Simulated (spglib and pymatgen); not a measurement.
# TiCr2 in P6₃/mmc

Space group P6₃/mmc (No. 194); a = 4.8410 Å, b = 4.8410 Å, c = 15.6838 Å, α = 90.00°, β = 90.00°, γ = 120.00°

```csv
atom,site,symmetry,x,y,z
Ti,4f,3m.,0.6667,0.3333,0.1565
Ti,4e,3m.,0.0000,0.0000,0.0949
Cr,6g,.2/m.,0.5000,0.5000,0.5000
Cr,6h,mm2,0.1636,0.3272,0.2500
Cr,4f,3m.,0.3333,0.6667,0.1235
```

Q: Describe the stacking of atomic layers parallel to (100) and the surface mesh of an ideal cut.

A: Surface mesh 4.841 Å × 15.684 Å, angle 90.0°, area 75.93 Å². The stacking repeats (up to a lateral shift) every 4.192 Å. Layers (atoms within 0.1 Å grouped), per mesh:

```json
[
 {"layer": "1", "height (Å)": "0.00", "atoms": "Cr4", "gap to next (Å)": "0.70"},
 {"layer": "2", "height (Å)": "0.70", "atoms": "Cr3 Ti2", "gap to next (Å)": "0.71"},
 {"layer": "3", "height (Å)": "1.41", "atoms": "Cr2", "gap to next (Å)": "0.69"},
 {"layer": "4", "height (Å)": "2.10", "atoms": "Cr2 Ti4", "gap to next (Å)": "0.69"},
 {"layer": "5", "height (Å)": "2.78", "atoms": "Cr2", "gap to next (Å)": "0.71"},
 {"layer": "6", "height (Å)": "3.49", "atoms": "Cr3 Ti2", "gap to next (Å)": "0.70"}
]
```

Structure: Materials Project mp-568636, relaxed with DFT. Worked out with spglib and pymatgen to 0.01 Å.
